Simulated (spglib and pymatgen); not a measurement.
The cell below is in an arbitrary setting: basis, origin, orientation and order of atoms are not standard.

```
HgPPd5
1.0
   -1.38705     4.72198    -6.42177
   -4.85906     7.48156     1.21867
    4.04640    -4.60561     3.50225
Hg P Pd
1 1 5
Cartesian
 -1.87076   6.23102  -1.93410
  0.55877   2.49024  -2.54344
 -1.56849   3.33986  -1.77401
 -1.97482   4.77784   0.58645
 -1.46443   4.79304  -4.29456
  0.02668   1.52424  -0.39335
 -0.37965   2.96221   1.96711
```

Q: What is the symmetry of this crystal? Give space group, standard cell and sites.

A: Tetragonal, point group 4/mmm, Pearson symbol tP7; the primitive cell holds 7 atoms. Sites, in one of the equivalent choices of origin:

Space group P4/mmm (No. 123); a = 3.951 Å, b = 3.951 Å, c = 7.061 Å, α = 90.00°, β = 90.00°, γ = 90.00°

```tsv
atom	site	symmetry	x	y	z
Hg	1c	4/mmm	0.5000	0.5000	0.0000
P	1b	4/mmm	0.0000	0.0000	0.5000
Pd	4i	2mm.	0.0000	0.5000	0.3029
Pd	1a	4/mmm	0.0000	0.0000	0.0000
```

The structure is the DFT-relaxed one (GGA, GGA+U or r2SCAN) of Materials Project entry mp-1025302. (spglib and pymatgen; tolerance 0.01 Å.)
